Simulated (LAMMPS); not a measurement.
Size series of Ni (fcc), shape sphere, heated in steps at 2.6e+12 K/s, fast enough to overshoot.

Model: classical MD, pair style adp, file Ni.adp (LAMMPS).

```json
[
 {"atoms": "177", "melting temperature": "-"},
 {"atoms": "381", "melting temperature": "about 1320 K (steps of 52 K)"},
 {"atoms": "1289", "melting temperature": "about 1530 K (steps of 52 K)"},
 {"atoms": "3055", "melting temperature": "about 1630 K (steps of 52 K)"}
]
```
